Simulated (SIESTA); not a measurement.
**Energy from pressure between two volumes: KBr (I4mm, 2 atoms in the cell)**

```yaml
crystal:
  lattice:
    - [0.00000, 3.28350, 3.28350]
    - [3.28350, 0.00000, 3.28350]
    - [3.28350, 3.28350, 0.00000]
  atoms:
    - { symbol: K, position: [0.00761, 0.00761, 0.99239] }
    - { symbol: Br, position: [0.50000, 0.50000, 0.50000] }
```

Method of the run: GGA PBE, numerical atomic orbitals DZP, PseudoDojo PBE standard norm-conserving potentials (rewritten from UPF to PSML) (SIESTA).

Settings: XC.functional = GGA; XC.authors = PBE; potentials = PseudoDojo PBE standard; PAO.BasisSize = DZP; PAO.EnergyShift = 0.01 Ry; MeshCutoff = 960 Ry; kgrid.MonkhorstPack = 7 7 7; OccupationFunction = FD; ElectronicTemperature = 10 meV; MaxSCFIterations = 150. This cutoff ends a ladder whose last two steps agree within 1 meV/atom.

The second cell is the first with its lattice scaled by 0.98, at the same fractional positions.

The starting cell has typed, rounded lattice constants, without a prior relaxation at this level. Its lattice was rescaled by up to half a per cent. One atom was moved a little off its site on purpose. Values carry the incompleteness of an atom-centred basis.

| cell | volume (Å³/atom) | pressure (GPa) | F less the first cell's (meV/atom) |
|---|---|---|---|
| first | 35.4006 | 1.39 | 0.00 |
| second | 33.3188 | 2.80 | ? |

Problem. Estimate the energy of the second cell from the pressures, and the bulk modulus between the two volumes.

Solution. With P = −dF/dV, the trapezoid gives ΔF ≈ −(P₁ + P₂)/2 · ΔV = −(2.095 GPa) · (-2.0818 Å³) = 27.22 meV/atom (1 eV/Å³ = 160.22 GPa). The modulus at fixed fractional positions is B = −ΔP/Δln V = 23 GPa, a mean over the interval; zero pressure lies outside it, so this is not the modulus at equilibrium. P(V) is curved, so the trapezoid lies high by about |ΔV|³·B·(1 + B′)/(12·V̄²) = 0.46 meV/atom for an assumed B′ = 4, which leaves 26.76 meV/atom. The runs gave 26.82 meV/atom, a miss of 0.06 meV/atom. Cases were kept where this miss is small, so the page shows the method and is no test of it.

Left out of this page: 11 runs of the series outside the window shown, repeating another row's setting, or not comparable.
